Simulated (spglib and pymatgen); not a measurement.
Space group P2₁/c (No. 14); a = 5.403 Å, b = 5.787 Å, c = 9.376 Å, α = γ = 90.00°, β = 124.67°

```
atom  site  symmetry       x       y       z
----  ----  --------  ------  ------  ------
Li      2d        -1  0.5000  0.0000  0.5000
Sm      4e         1  0.7308  0.0747  0.2485
Ru      2a        -1  0.0000  0.0000  0.0000
O       4e         1  0.2352  0.2911  0.0568
O       4e         1  0.1383  0.9649  0.2443
O       4e         1  0.3507  0.8173  0.0514
```

Question: List all atoms of the conventional cell.

Answer: 20 atoms, in fractional coordinates:

```json
[
 {"atom": "Li", "x": "0.5000", "y": "0.0000", "z": "0.5000"},
 {"atom": "Li", "x": "0.5000", "y": "0.5000", "z": "0.0000"},
 {"atom": "Sm", "x": "0.2692", "y": "0.5747", "z": "0.2515"},
 {"atom": "Sm", "x": "0.2692", "y": "0.9253", "z": "0.7515"},
 {"atom": "Sm", "x": "0.7308", "y": "0.0747", "z": "0.2485"},
 {"atom": "Sm", "x": "0.7308", "y": "0.4253", "z": "0.7485"},
 {"atom": "Ru", "x": "0.0000", "y": "0.0000", "z": "0.0000"},
 {"atom": "Ru", "x": "0.0000", "y": "0.5000", "z": "0.5000"},
 {"atom": "O", "x": "0.2352", "y": "0.2089", "z": "0.5568"},
 {"atom": "O", "x": "0.2352", "y": "0.2911", "z": "0.0568"},
 {"atom": "O", "x": "0.7648", "y": "0.7089", "z": "0.9432"},
 {"atom": "O", "x": "0.7648", "y": "0.7911", "z": "0.4432"},
 {"atom": "O", "x": "0.1383", "y": "0.5351", "z": "0.7443"},
 {"atom": "O", "x": "0.1383", "y": "0.9649", "z": "0.2443"},
 {"atom": "O", "x": "0.8617", "y": "0.0351", "z": "0.7557"},
 {"atom": "O", "x": "0.8617", "y": "0.4649", "z": "0.2557"},
 {"atom": "O", "x": "0.3507", "y": "0.6827", "z": "0.5514"},
 {"atom": "O", "x": "0.3507", "y": "0.8173", "z": "0.0514"},
 {"atom": "O", "x": "0.6493", "y": "0.1827", "z": "0.9486"},
 {"atom": "O", "x": "0.6493", "y": "0.3173", "z": "0.4486"}
]
```

Structure: Materials Project mp-1210954, relaxed with DFT. Worked out with spglib and pymatgen to 0.01 Å.
